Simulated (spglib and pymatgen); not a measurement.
# SrFe$_{3}$P$_{3}$O$_{13}$: one structure

Space group P2₁/m (No. 11); a = 7.702 Å, b = 6.434 Å, c = 10.476 Å, α = γ = 90.00°, β = 99.56°

```json
[
 {"atom": "Sr", "site": "2e", "symmetry": "m", "x": "0.3363", "y": "0.2500", "z": "0.2988"},
 {"atom": "Fe", "site": "2e", "symmetry": "m", "x": "0.2106", "y": "0.7500", "z": "0.0582"},
 {"atom": "Fe", "site": "2c", "symmetry": "-1", "x": "0.0000", "y": "0.0000", "z": "0.5000"},
 {"atom": "Fe", "site": "2e", "symmetry": "m", "x": "0.3505", "y": "0.2500", "z": "0.6981"},
 {"atom": "P", "site": "2e", "symmetry": "m", "x": "0.2163", "y": "0.2500", "z": "0.9809"},
 {"atom": "P", "site": "2e", "symmetry": "m", "x": "0.3124", "y": "0.7500", "z": "0.3835"},
 {"atom": "P", "site": "2e", "symmetry": "m", "x": "0.7468", "y": "0.2500", "z": "0.2630"},
 {"atom": "O", "site": "2e", "symmetry": "m", "x": "0.8004", "y": "0.2500", "z": "0.1286"},
 {"atom": "O", "site": "2e", "symmetry": "m", "x": "0.0793", "y": "0.7500", "z": "0.6328"},
 {"atom": "O", "site": "4f", "symmetry": "1", "x": "0.2496", "y": "0.0593", "z": "0.0741"},
 {"atom": "O", "site": "4f", "symmetry": "1", "x": "0.6326", "y": "0.0616", "z": "0.2877"},
 {"atom": "O", "site": "4f", "symmetry": "1", "x": "0.2091", "y": "0.5522", "z": "0.4080"},
 {"atom": "O", "site": "2e", "symmetry": "m", "x": "0.1223", "y": "0.2500", "z": "0.5896"},
 {"atom": "O", "site": "2e", "symmetry": "m", "x": "0.0242", "y": "0.2500", "z": "0.9076"},
 {"atom": "O", "site": "2e", "symmetry": "m", "x": "0.3488", "y": "0.7500", "z": "0.2404"},
 {"atom": "O", "site": "2e", "symmetry": "m", "x": "0.3450", "y": "0.2500", "z": "0.8850"},
 {"atom": "O", "site": "2e", "symmetry": "m", "x": "0.4964", "y": "0.2500", "z": "0.5420"}
]
```

Primitive lattice vectors (Å):
```
 7.7024   0.0000   0.0000
 0.0000   6.4341   0.0000
-1.7393   0.0000  10.3304
```

Task: Compute the reciprocal basis b1, b2, b3 (a_i·b_j = 2π δ_ij).

Result: rows in 1/Å:
```
0.8157  0.0000  0.1373
0.0000  0.9765  0.0000
0.0000  0.0000  0.6082
```

Zone volume 0.4845 Å⁻³.

Task: How many irreducible k-points remain of a Γ-centred 6×8×6 mesh, with time reversal?

Result: 100 of 288.

Structure: Materials Project mp-557942, relaxed with DFT. By spglib and pymatgen, symprec 0.01 Å.
